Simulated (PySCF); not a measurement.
Ligand exchange on a metal centre used in film growth or etching (Nb F-OH). Isolated molecules, 0 K electronic values unless said otherwise. One relaxed conformer stands for each flexible species; it need not be the lowest.

Level of theory: PySCF with TPSSh-D3(BJ)/def2-TZVP // r2SCAN-D4/def2-SVP. 

```csv
species,HOMO–LUMO gap (eV),mean distance from the central atom to its bonded neighbours (Å),coordination number,HOMO (eV)
0 of 5 F replaced by OH ([Nb(F)5]),7.27,1.853,5,-11.16
1 of 5 F replaced by OH ([Nb(F)4(OH)]),6.91,1.860,5,-10.13
2 of 5 F replaced by OH ([Nb(F)3(OH)2]),6.37,1.875,5,-9.30
3 of 5 F replaced by OH ([Nb(F)2(OH)3]),6.17,1.892,5,-8.49
4 of 5 F replaced by OH ([Nb(F)(OH)4]),6.07,1.903,5,-8.33
5 of 5 F replaced by OH ([Nb(OH)5]),5.63,1.918,5,-7.67
```
